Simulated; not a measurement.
The O3–H9 bond of CH6GeO (SMILES [CH3][GeH2][OH]) is stretched (multiplicity 1, the rest rigid).
Geometry at rest (charge 0, multiplicity 1):
```xyz
9

Ge    -0.0961     0.3400     0.0842
C      1.6591    -0.5298     0.1174
O     -1.3329    -0.8013    -0.5536
H     -0.1448     1.5124    -0.9073
H     -0.5120     0.7941     1.5027
H      1.6484    -1.3789     0.8009
H      2.4239     0.1736     0.4492
H      1.9137    -0.8840    -0.8810
H     -1.5441    -1.5076     0.0642
```

Cores are frozen in the correlated methods. Filled d and f shells under p-block atoms count as core.

The values were computed with Gaussian orbitals. Values without a source in brackets are computed.

FIC-MRCISD+Q on CASSCF(4,3)/cc-pVDZ, total energies (hartree):

| R (Å) | CASSCF | MRCISD | weight c² of the reference |
|---|---|---|---|
| 0.962 | -2191.602005 | -2192.007314 | 0.88371 |
| 1.683 | -2191.488626 | -2191.882821 | 0.88270 |
| 3.078 | -2191.444008 | -2191.829913 | 0.88427 |

Problem. Add the Davidson correction (E_MRCISD − E_CASSCF)(1 − c²)/c² and give the energies above the first point at the three levels.

Solution. 
Corrections (hartree): -0.053338, -0.052382, -0.050505. Above the first point (kcal/mol):
- R = 1.683 Å: CASSCF 71.1, MRCISD 78.1, with the correction 78.7
- R = 3.078 Å: CASSCF 99.1, MRCISD 111.3, with the correction 113.1

Doubts at one or more of the structures used: active orbitals that take no part (FIC-MRCISD+Q on CASSCF(4,3)/cc-pVDZ).
